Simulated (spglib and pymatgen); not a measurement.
Space group Fm-3m (No. 225); a = 10.3802 Å, b = 10.3802 Å, c = 10.3802 Å, α = 90.00°, β = 90.00°, γ = 90.00°

```tsv
atom	site	symmetry	x	y	z
Li	4b	m-3m	0.5000	0.5000	0.5000
Y	4a	m-3m	0.0000	0.0000	0.0000
Tl	8c	-43m	0.2500	0.2500	0.2500
Cl	24e	4m.m	0.0000	0.0000	0.2531
```

Task: Expand the sites to the full conventional cell.

Result: 40 atoms, in fractional coordinates:

```csv
atom,x,y,z
Li,0.0000,0.0000,0.5000
Li,0.0000,0.5000,0.0000
Li,0.5000,0.0000,0.0000
Li,0.5000,0.5000,0.5000
Y,0.0000,0.0000,0.0000
Y,0.0000,0.5000,0.5000
Y,0.5000,0.0000,0.5000
Y,0.5000,0.5000,0.0000
Tl,0.2500,0.2500,0.2500
Tl,0.2500,0.2500,0.7500
Tl,0.2500,0.7500,0.2500
Tl,0.2500,0.7500,0.7500
Tl,0.7500,0.2500,0.2500
Tl,0.7500,0.2500,0.7500
Tl,0.7500,0.7500,0.2500
Tl,0.7500,0.7500,0.7500
Cl,0.0000,0.0000,0.2531
Cl,0.0000,0.0000,0.7469
Cl,0.0000,0.2469,0.5000
Cl,0.0000,0.2531,0.0000
Cl,0.0000,0.5000,0.2469
Cl,0.0000,0.5000,0.7531
Cl,0.0000,0.7469,0.0000
Cl,0.0000,0.7531,0.5000
Cl,0.2469,0.0000,0.5000
Cl,0.2469,0.5000,0.0000
Cl,0.2531,0.0000,0.0000
Cl,0.2531,0.5000,0.5000
Cl,0.5000,0.0000,0.2469
Cl,0.5000,0.0000,0.7531
Cl,0.5000,0.2469,0.0000
Cl,0.5000,0.2531,0.5000
Cl,0.5000,0.5000,0.2531
Cl,0.5000,0.5000,0.7469
Cl,0.5000,0.7469,0.5000
Cl,0.5000,0.7531,0.0000
Cl,0.7469,0.0000,0.0000
Cl,0.7469,0.5000,0.5000
Cl,0.7531,0.0000,0.5000
Cl,0.7531,0.5000,0.0000
```

Structure: Materials Project mp-1139958, relaxed with DFT. (spglib and pymatgen; tolerance 0.01 Å.)
